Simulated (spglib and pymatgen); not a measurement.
Hf5Sb9 structure problem

An unreduced description of a crystal follows.

```
CELL_PARAMETERS angstrom
      0.00000     8.80862     0.00000
      0.00000     8.80862     8.69367
      8.80862     8.80862     8.69367
ATOMIC_POSITIONS crystal
  Hf 0.99008 0.18637 0.95794
  Hf 0.81298 0.73883 0.87178
  Hf 0.62530 0.34035 0.27026
  Hf 0.17776 0.58485 0.55946
  Hf 0.39537 0.96876 0.16486
  Hf 0.40769 0.95644 0.66486
  Hf 0.59160 0.37405 0.77026
  Hf 0.02378 0.15267 0.45794
  Hf 0.21146 0.55115 0.05946
  Hf 0.77928 0.77253 0.37178
  Sb 0.38410 0.12946 0.74550
  Sb 0.23467 0.44017 0.43479
  Sb 0.87910 0.63446 0.24550
  Sb 0.72967 0.94517 0.93479
  Sb 0.22958 0.73420 0.76170
  Sb 0.41896 0.79574 0.08422
  Sb 0.43625 0.13455 0.36135
  Sb 0.96646 0.99732 0.26170
  Sb 0.17313 0.39767 0.86135
  Sb 0.83660 0.92788 0.56802
  Sb 0.75935 0.60478 0.66486
  Sb 0.92396 0.29074 0.58422
  Sb 0.57348 0.19100 0.06802
  Sb 0.62993 0.52753 0.96837
  Sb 0.36681 0.79065 0.46837
  Sb 0.04371 0.32042 0.16486
  Sb 0.07339 0.98003 0.89493
  Sb 0.56839 0.48503 0.39493
```

**Question.** Find the space group, the conventional cell and the occupied Wyckoff positions.

**Answer.** Tetragonal, point group 4/m, Pearson symbol tP28; the primitive cell holds 28 atoms. Sites, in one of the equivalent choices of origin:

Space group P4/n, origin choice 1 (No. 85); a = 8.809 Å, b = 8.809 Å, c = 8.694 Å, α = 90.00°, β = 90.00°, γ = 90.00°

```
atom  site  symmetry       x       y       z
----  ----  --------  ------  ------  ------
Hf      2c       4..  0.0000  0.5000  0.2562
Hf      8g         1  0.3946  0.2931  0.2668
Sb      8g         1  0.2301  0.4194  0.0025
Sb      8g         1  0.0968  0.1965  0.3816
Sb      2c       4..  0.5000  0.0000  0.3922
```

Coordinates from mp-570870 of the Materials Project (computed, not measured). By spglib and pymatgen, symprec 0.01 Å.
